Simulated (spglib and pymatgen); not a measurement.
Space group Pmmn, origin choice 1 (No. 59); a = 4.4487 Å, b = 13.4646 Å, c = 10.1997 Å, α = β = γ = 90.00°

| atom | site | symmetry | x | y | z |
|---|---|---|---|---|---|
| Nd | 2b | mm2 | 0.5000 | 0.0000 | 0.2425 |
| Nd | 4e | m.. | 0.0000 | 0.1739 | 0.7532 |
| Sb | 4e | m.. | 0.0000 | 0.3721 | 0.4790 |
| Sb | 4e | m.. | 0.0000 | 0.1639 | 0.1374 |
| Sb | 2b | mm2 | 0.0000 | 0.5000 | 0.1653 |
| Pd | 4e | m.. | 0.0000 | 0.3390 | 0.0078 |
| Pd | 2a | mm2 | 0.0000 | 0.0000 | 0.9857 |
| Pd | 4e | m.. | 0.0000 | 0.1813 | 0.3927 |
| Pd | 2a | mm2 | 0.0000 | 0.0000 | 0.5233 |

Task: List the spots of the zero-order Laue zone for the beam along [100].

Result: one of each Friedel pair, out to 0.40 1/Å (kinematic intensities, thin crystal, no double diffraction; above 0.5 % of the strongest):

| hkl | g (1/Å) | d (Å) | I (%) |
|---|---|---|---|
| 002 | 0.196 | 5.100 | 1.0 |
| 003 | 0.294 | 3.400 | 8.7 |
| 032 | 0.297 | 3.369 | 2.2 |
| 0 3 -2 | 0.297 | 3.369 | 2.2 |
| 040 | 0.297 | 3.366 | 2.6 |
| 041 | 0.313 | 3.197 | 1.3 |
| 0 4 -1 | 0.313 | 3.197 | 1.3 |
| 023 | 0.330 | 3.035 | 2.2 |
| 0 2 -3 | 0.330 | 3.035 | 2.2 |
| 042 | 0.356 | 2.809 | 4.6 |
| 0 4 -2 | 0.356 | 2.809 | 4.6 |
| 033 | 0.369 | 2.710 | 33 |
| 0 3 -3 | 0.369 | 2.710 | 33 |
| 004 | 0.392 | 2.550 | 17 |
| 014 | 0.399 | 2.505 | 0.6 |
| 0 1 -4 | 0.399 | 2.505 | 0.6 |

The structure is the DFT-relaxed one (GGA, GGA+U or r2SCAN) of Materials Project entry mp-542565. Worked out with spglib and pymatgen to 0.01 Å.
